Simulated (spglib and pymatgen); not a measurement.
Simulated powder pattern, Cu Kα1, λ = 1.54056 Å (kinematic, ideal powder, no thermal factors, no anomalous dispersion; the 14 strongest lines at most, above 1 %, up to 2θ = 90°):

| 2θ (°) | I/Imax (%) |
|---|---|
| 14.24 | 76 |
| 25.59 | 95 |
| 28.71 | 44 |
| 31.41 | 100 |
| 40.42 | 44 |
| 42.96 | 21 |
| 43.67 | 22 |
| 44.15 | 30 |
| 46.16 | 17 |
| 48.00 | 19 |
| 56.81 | 13 |
| 57.52 | 12 |
| 66.89 | 17 |
| 72.53 | 17 |

Problem. Pick the candidate that matches the pattern.
A. K2SnHgTe4, I-42m (No. 121), a = b = 8.7871 Å, c = 7.4717 Å, α = β = γ = 90.00°
B. Rb2SnHgTe4, I-42m (No. 121), a = b = 8.9398 Å, c = 7.5055 Å, α = β = γ = 90.00°
C. K2SnHgSe4, I-42m (No. 121), a = b = 8.2377 Å, c = 7.1385 Å, α = β = γ = 90.00°

Solution. A, K2SnHgTe4, I-42m (No. 121), a = b = 8.7871 Å, c = 7.4717 Å, α = β = γ = 90.00°

Other candidates: K2SnHgSe4, DFT-relaxed, Materials Project mp-568968; Rb2SnHgTe4, DFT-relaxed, Materials Project mp-1080691.

Coordinates from mp-1223855 of the Materials Project (computed, not measured). Analysis: spglib and pymatgen, 0.01 Å.
